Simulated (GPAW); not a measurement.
# V2CCl2 MXene monolayer: work function by functional and basis, part 2 of 2

Wanted: work functions and dipole of V2CCl2 MXene monolayer, with the cost of each level.

GPAW 26.7.0; GPAW, PAW setups; layer in a repeated cell with vacuum, relaxation of atoms and in-plane cell (the session's first sound run).

So far, upper work function (eV): step 3 (plane waves, PBE) 4.71; step 4 (RPBE) 4.61; step 5 (GPAW, PAW setups) 4.99; step 6 (LDA) 4.96.

## Step 7: Self-consistent run: xc = "revPBE"

The same geometry under revPBE, to see how far the functional moves the levels against the vacuum.

run.py

```python
import json
import numpy as np
from ase import Atoms
from gpaw import GPAW, PW

slab = Atoms(
    ['Cl', 'V', 'C', 'V', 'Cl'],
    positions=[
        [0.00000, 1.84650, 7.00000],
        [1.59912, 0.92324, 8.68245],
        [-0.00000, -0.00000, 9.61942],
        [0.00000, 1.84650, 10.55637],
        [1.59912, 0.92324, 12.23883]],
    cell=[[3.19822, 0.0, 0.0], [-1.59912, 2.76974, 0.0], [0.0, 0.0, 19.2388]],
    pbc=[True, True, False],
    magmoms=[0.0, 2.0, 0.0, 2.0, 0.0])

slab.calc = GPAW(mode=PW(500), xc='revPBE', kpts={'size': (12, 12, 1), 'gamma': True},
                 occupations={'name': 'fermi-dirac', 'width': 0.05}, nbands='160%',
                 convergence={'density': 1e-05}, maxiter=200,
                 poissonsolver={'dipolelayer': 'xy'},
                 symmetry={'tolerance': 1e-3}, txt='slab.txt')
result = {}
energy = slab.get_potential_energy()
fermi = slab.calc.get_fermi_level()
v = slab.calc.get_electrostatic_potential().mean((0, 1)) - fermi
n = slab.calc.get_pseudo_density().mean((0, 1))
L = slab.cell[2, 2]
z = np.arange(len(v)) * L / len(v)
low, high = slab.positions[:, 2].min(), slab.positions[:, 2].max()
below, above = np.interp([low - 4.8, high + 4.8], z, v)
slopes = [np.interp(x, z, np.gradient(v, z)) for x in (low - 4.8, high + 4.8)]
eps = np.array([[slab.calc.get_eigenvalues(k, s) for k in range(len(slab.calc.get_ibz_k_points()))]
                for s in range(slab.calc.get_number_of_spins())]) - fermi
top, bottom = eps[eps < 0].max(), eps[eps > 0].min()
dipole = slab.get_dipole_moment()[2]
print(f'energy {energy:.4f} eV, Fermi level {fermi:.4f} eV, dipole {dipole:.5f} e A')
print(f'potential 4.8 A off the faces, from the Fermi level: lower {below:.4f} eV, upper {above:.4f} eV')
print(f'slope of the potential there: lower {slopes[0]:.5f}, upper {slopes[1]:.5f} eV/A')
print(f'nearest levels on the mesh: {top:.4f} and {bottom:.4f} eV')
print('magnetic moment', round(slab.get_magnetic_moment(), 3))
result.update(energy=energy, fermi=fermi, dipole=dipole, below=below, above=above, slopes=slopes, edges=[top, bottom],
              z=z.tolist(), v=v.tolist(), n=n.tolist(), positions=slab.positions.tolist(),
              forces=slab.get_forces(apply_constraint=False).tolist(), moments=slab.get_magnetic_moments().tolist())
json.dump(result, open('result.json', 'w'))
```

On the command line:

```bash
OMP_NUM_THREADS=1 OPENBLAS_NUM_THREADS=1 python run.py
```

The job ended after 2.8 min (1 thread of Intel Xeon Platinum 8488C (Sapphire Rapids), shared host; peak memory 0.34 GiB).

This step gave:

```yaml
dipole_along_the_normal: 3.75e-4 e·Å
levels_nearest_the_fermi_level_on_the_mesh: -0.005011, 0.02054 eV from the Fermi level
upper_work_function: 4.606 eV
lower_work_function: 4.615 eV
```

The electrostatic potential energy of an electron (without an applied field's), less the Fermi level, planar mean oscillates, so the rows of the table below give means over windows of 1.44 Å about each position, cut where the curve ends. Its maxima inside the range that stand out by 2 % of the span (Å: eV): 7.8: -3.51, 9.2: -10.9, 10.0: -10.9, 11.4: -3.52. Its minima: 7.0: -19.1, 8.7: -15.1, 9.6: -13.9, 10.6: -15.1, 12.2: -19.1.

The electrostatic potential energy of an electron (without an applied field's), less the Fermi level, planar mean by z; means over each step:

```
z (Å)  electrostatic potential energy of an electron (without an applied field's), less the Fermi level, planar mean (eV)
 0.72                                                                                                                4.61
 2.16                                                                                                                4.61
 3.60                                                                                                                4.61
 5.04                                                                                                                4.47
 6.48                                                                                                               -6.14
 7.92                                                                                                               -8.22
 9.36                                                                                                               -12.6
10.80                                                                                                               -10.1
12.24                                                                                                               -10.0
13.68                                                                                                                3.74
15.12                                                                                                                4.60
16.56                                                                                                                4.61
18.00                                                                                                                4.61
```

The upper face's work function is 4.606 eV, against 4.706 eV in the first plane-wave PBE run at this geometry.

## Step 8: Self-consistent run: xc = "vdW-DF2"

The same geometry under vdW-DF2, to see how far the functional moves the levels against the vacuum (the van der Waals functionals take revPBE setups).

Changes to run.py since step 7:

```diff
@@ -17,3 +17,3 @@
 
-slab.calc = GPAW(mode=PW(500), xc='revPBE', kpts={'size': (12, 12, 1), 'gamma': True},
+slab.calc = GPAW(mode=PW(500), xc='vdW-DF2', kpts={'size': (12, 12, 1), 'gamma': True},
                  occupations={'name': 'fermi-dirac', 'width': 0.05}, nbands='160%',
```

Elapsed: 3.5 min, on 1 thread; peak memory 0.52 GiB.

This step gave:

* dipole along the normal: 3.73e-4 e·Å
* levels nearest the Fermi level on the mesh: -0.005569, 0.02987 eV from the Fermi level
* upper work function: 5.225 eV
* lower work function: 5.233 eV

The upper face's work function is 5.225 eV, against 4.706 eV in the first plane-wave PBE run at this geometry.

## Step 9: Real-space grid: mode = "fd"

A real-space grid is a second complete basis, so it checks the plane-wave result.

Changes to run.py since step 8:

```diff
@@ -3,3 +3,3 @@
 from ase import Atoms
-from gpaw import GPAW, PW
+from gpaw import GPAW
 
@@ -17,3 +17,3 @@
 
-slab.calc = GPAW(mode=PW(500), xc='vdW-DF2', kpts={'size': (12, 12, 1), 'gamma': True},
+slab.calc = GPAW(mode='fd', h=0.18, xc='PBE', kpts={'size': (12, 12, 1), 'gamma': True},
                  occupations={'name': 'fermi-dirac', 'width': 0.05}, nbands='160%',
```

It took 8.5 min on 1 thread; peak memory 0.97 GiB.

Numbers from this step:

* dipole along the normal: 3.49e-4 e·Å
* levels nearest the Fermi level on the mesh: -0.003046, 0.01981 eV from the Fermi level
* upper work function: 4.707 eV
* lower work function: 4.715 eV

The electrostatic potential energy of an electron (without an applied field's), less the Fermi level, planar mean oscillates, so the rows of the table below give means over windows of 1.51 Å about each position, cut where the curve ends. Its maxima inside the range that stand out by 2 % of the span (Å: eV): 7.7: -3.48, 9.3: -10.8, 10.0: -10.8, 11.5: -3.48. Its minima: 7.0: -19.0, 8.7: -15.1, 9.6: -13.8, 10.5: -15.1, 12.2: -19.0.

The electrostatic potential energy of an electron (without an applied field's), less the Fermi level, planar mean by z; means over each step:

z (Å), electrostatic potential energy of an electron (without an applied field's), less the Fermi level, planar mean (eV) and a bar from the least value:
```
     0.76        4.7 ##############################
     2.27        4.7 ##############################
     3.78        4.7 ##############################
     5.29        4.3 #############################
     6.80       -8.7 ######
     8.31       -9.3 #####
     9.82      -12.4 
    11.33       -8.5 #######
    12.84       -5.0 #############
    14.35        4.6 ##############################
    15.86        4.7 ##############################
    17.37        4.7 ##############################
    18.88        4.7 ##############################
```

The upper face's work function is 4.707 eV, against 4.706 eV in the first plane-wave PBE run at this geometry.

## Step 10: Atomic orbitals: mode = "lcao"

Atom-centred orbitals end a few angstrom from the surface, which tests how much the density's tail matters.

Changes to run.py since step 9:

```diff
@@ -17,4 +17,4 @@
 
-slab.calc = GPAW(mode='fd', h=0.18, xc='PBE', kpts={'size': (12, 12, 1), 'gamma': True},
-                 occupations={'name': 'fermi-dirac', 'width': 0.05}, nbands='160%',
+slab.calc = GPAW(mode='lcao', basis='dzp', h=0.18, xc='PBE', kpts={'size': (12, 12, 1), 'gamma': True},
+                 occupations={'name': 'fermi-dirac', 'width': 0.05}, nbands='120%',
                  convergence={'density': 1e-05}, maxiter=200,
```

Elapsed: 11 min, on 1 thread; peak memory 0.32 GiB.

This step gave:

- dipole along the normal: 3.50e-4 e·Å
- levels nearest the Fermi level on the mesh: -7.58e-4, 0.01445 eV from the Fermi level
- upper work function: 4.730 eV
- lower work function: 4.738 eV
- site moments: -1.34e-5, -0.001173, 6.82e-5, -0.001173, -1.34e-5 μB

The electrostatic potential energy of an electron (without an applied field's), less the Fermi level, planar mean oscillates, so the rows of the table below give means over windows of 1.51 Å about each position, cut where the curve ends. Its maxima inside the range that stand out by 2 % of the span (Å: eV): 7.7: -3.53, 9.3: -10.9, 10.0: -10.9, 11.5: -3.53. Its minima: 7.0: -19.0, 8.7: -15.1, 9.6: -14.0, 10.5: -15.1, 12.2: -19.0.

Electrostatic potential energy of an electron (without an applied field's), less the Fermi level, planar mean against z; means over each step:

z (Å), electrostatic potential energy of an electron (without an applied field's), less the Fermi level, planar mean (eV) and a bar from the least value:
```
     0.76        4.7 ##############################
     2.27        4.7 ##############################
     3.78        4.7 ##############################
     5.29        4.4 #############################
     6.80       -8.7 #######
     8.31       -9.4 ######
     9.82      -12.5 
    11.33       -8.5 #######
    12.84       -5.0 #############
    14.35        4.6 ##############################
    15.86        4.7 ##############################
    17.37        4.7 ##############################
    18.88        4.7 ##############################
```

The upper face's work function is 4.730 eV, against 4.706 eV in the first plane-wave PBE run at this geometry.

## Step 11: All levels side by side

Times are for 1 thread of Intel Xeon Platinum 8488C (Sapphire Rapids), shared host. Results by setting:

```
no.         run  upper work function (eV)  lower work function (eV)     time  memory (GiB)
  1          pw                     4.706                     4.714  2.9 min          0.34
  2        RPBE                     4.611                     4.619  3.1 min          0.34
  3  optPBE vdW                     4.991                     5.000  2.6 min          0.52
  4         LDA                     4.959                     4.967    2 min          0.33
  5      revPBE                     4.606                     4.615  2.8 min          0.34
  6     vdW DF2                     5.225                     5.233  3.5 min          0.52
  7          fd                     4.707                     4.715  8.5 min          0.97
  8        lcao                     4.730                     4.738   11 min          0.32
```

## Step 12: Side by side

Results and costs are gathered.

This step: comparison of work functions, dipole and cost (GPAW 26.7.0).

Ladder, by row:

```
      step  code  work function, upper (eV)  work function, lower (eV)  dipole (e Å)  wall time (s)  peak memory (GiB)  threads
        pw  GPAW                      4.706                      4.714       3.76e-4          173.9               0.34        1
      RPBE  GPAW                      4.611                      4.619       3.75e-4          188.4               0.34        1
optPBE-vdW  GPAW                      4.991                          5       3.74e-4          155.6               0.52        1
       LDA  GPAW                      4.959                      4.967       3.78e-4          117.9               0.33        1
    revPBE  GPAW                      4.606                      4.615       3.75e-4          169.4               0.34        1
   vdW-DF2  GPAW                      5.225                      5.233       3.73e-4          212.6               0.52        1
        fd  GPAW                      4.707                      4.715       3.49e-4          507.6               0.97        1
      lcao  GPAW                       4.73                      4.738       3.50e-4          664.4               0.32        1
```

## Step 13: A changed run

One more run, with changed settings.

This step: GPAW, PAW setups; slab in vacuum (GPAW 26.7.0).

Changes to run.py since step 10:

```diff
@@ -3,3 +3,3 @@
 from ase import Atoms
-from gpaw import GPAW
+from gpaw import GPAW, PW
 
@@ -17,5 +17,5 @@
 
-slab.calc = GPAW(mode='lcao', basis='dzp', h=0.18, xc='PBE', kpts={'size': (12, 12, 1), 'gamma': True},
-                 occupations={'name': 'fermi-dirac', 'width': 0.05}, nbands='120%',
-                 convergence={'density': 1e-05}, maxiter=200,
+slab.calc = GPAW(mode=PW(500), xc='PBE', kpts={'size': (12, 12, 1), 'gamma': True},
+                 occupations={'name': 'fermi-dirac', 'width': 0.05}, nbands='160%',
+                 convergence={'density': 1e-05}, maxiter=6,
                  poissonsolver={'dipolelayer': 'xy'},
```

Elapsed: 52 s, on 1 thread; peak memory 0.34 GiB.

The run stopped without converging, so none of its numbers is a property of the system.

The fault put into the input: too few SCF iterations (maxiter = 6).

## Step 14: What came out

* work function, upper and lower face: 4.706 and 4.714 eV
* dipole along the normal: 3.8e-4 e Å

In words: With plane waves and PBE the work function is 4.71 eV on the upper face and 4.71 eV on the lower. Over the sound runs of the table the upper face's work function spans 4.606 (revPBE) to 5.225 eV (vdW-DF2). The starting lattice was a guess from atomic radii; the relaxation moved it by 6 %. The small printed dipole stands for a step of -7.7 meV from the lower to the upper face, and the probes find -8.2 meV; values this small are near the numerical noise of both. One magnetic start was tried; another order may lie lower. The layer's cell and atoms come from the relaxation; spin-orbit coupling and temperature are left out.

[Logs are printed without paths, hosts, clocks, repeated set-up lines and the standing remarks that a program may print on its own settings, such as how far it seeks lower states.]

[Hosts, paths, dates, database ids (printed as entryN), source tags and the programs' standing remarks are cut or masked in the printed files.]
